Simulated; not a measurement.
Diatomic NaMg+, closed-shell singlet (lowest of 2S+1 = 1, 3 at CCSD(T)/def2-TZVPP on PBE0 minima; our sources give no spin for the ground state, which may be another).

Seven points along R, fitted to fifth degree in 1/R; most abundant isotopes. In def2 and cc sets the state is the lowest found near the PBE0 minimum, followed along R. The singlet is held restricted.

Run with an electronic-structure code (Gaussian basis) for Hartree–Fock, density functionals and correlated methods. Values without a source in brackets are computed.

Energies at r2SCAN/def2-TZVPP:

| R (Å) | E (hartree) |
|---|---|
| 2.986471 | -362.10852578 |
| 3.066752 | -362.10939657 |
| 3.140611 | -362.10988089 |
| 3.224104 | -362.11012659 |
| 3.307597 | -362.11011084 |
| 3.403935 | -362.10983523 |
| 3.516329 | -362.10924864 |

### Question
With a reduced mass of 11.7384 u, find the minimum, the force constant and the constants.

### Answer
A fifth-degree polynomial in 1/R puts the minimum at r_e = 3.2595 Å with force constant 14.9 N/m. Then ω_e = (1/2πc)√(k/μ) = 147 cm⁻¹ and B_e = h/(8π²cμr_e²) = 0.1352 cm⁻¹; the cubic and quartic terms give α_e = 0.0014 and ω_e x_e = 1.1 cm⁻¹.

The program is a first-principles code.
